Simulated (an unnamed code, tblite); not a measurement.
Bond stretch in SMILES CC[O][V](=[O])([O]CC)[O]CC (C6H15O4V). The V1–O19 bond (V1 also carries O, O, O; O19 carries C) is pulled apart rigidly from the PBE0/def2-SVP optimised geometry.

Levels of theory: GFN2-xTB, 300 K electronic temperature (tblite); UKS-PBE0 = unrestricted PBE0/def2-SVP in the unnamed code.

Energies relative to the lowest point of each curve near equilibrium, in kJ/mol; the last columns give the difference from UKS-PBE0:

```tsv
R / Å	GFN2-xTB	UKS-PBE0	GFN2-xTB − UKS-PBE0
1.44	65.9	231.2	-165.4
1.55	9.9	76.8	-66.9
1.63	0.0	23.1	-23.1
1.71	3.8	1.9	1.9
1.75	8.8	0.0	8.8
1.80	17.0	3.6	13.4
1.85	26.8	12.5	14.3
1.97	53.6	47.4	6.3
2.11	87.5	100.5	-12.9
2.33	140.2	188.8	-48.7
2.54	187.6	260.7	-73.1
2.89	258.0	324.8	-66.7
3.22	312.2	353.4	-41.2
3.62	361.7	369.4	-7.7
4.33	412.6	379.2	33.4
5.03	433.4	382.3	51.1
```

GFN2-xTB is furthest from UKS-PBE0 at 1.44 (-165.4 kJ/mol, below); its mean absolute difference over the points is 39.7 kJ/mol.

The unrestricted determinant behind UKS-PBE0 is spin-contaminated at 2.54 to 5.03 Å (<S²> up to 1.0, against 0.00 for a pure singlet).
